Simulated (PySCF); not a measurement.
Gas-phase reaction: SiO(OH)₂ + 2 SiH₄ + H₂ ⇌ 3 H₃SiOH

Method: PySCF energies plus ideal-gas RRHO corrections (1 bar). † marks an energy on the PBE0/def2-TZVP geometry and frequencies; other levels use their own. All species are closed-shell singlets. SiO(OH)₂, H₃SiOH: computed as isolated molecules; such fragments, hydroxides, amides, oligomers or adducts are transient or little studied in the gas. The harmonic model lacks anharmonicity and excited electronic states, which grow with temperature; levels with a mode under 35 cm⁻¹ are left out. Internal rotation in SiO(OH)₂, H₃SiOH is treated as a harmonic vibration of one conformer, which makes the entropy rough.

```
level              ΔE electronic, kJ  ΔH°(298 K), kJ  ΔS°(298 K), J/K  ΔG°(2000 K), kJ
-----------------  -----------------  --------------  ---------------  ---------------
BLYP/def2-TZVP†                  -89             -70              -58               52
M06-2X/def2-TZVP†               -128            -108              -58               13
PBE0/def2-QZVP†                 -133            -114              -58                8
PBE0/def2-TZVP                  -128            -108              -58               13
r2SCAN/def2-TZVP†               -113             -93              -58               28
LDA/def2-TZVP†                  -126            -107              -58               15
```
ΔH° is lowest at PBE0/def2-QZVP† and highest at BLYP/def2-TZVP†. No reference value is set beside these.
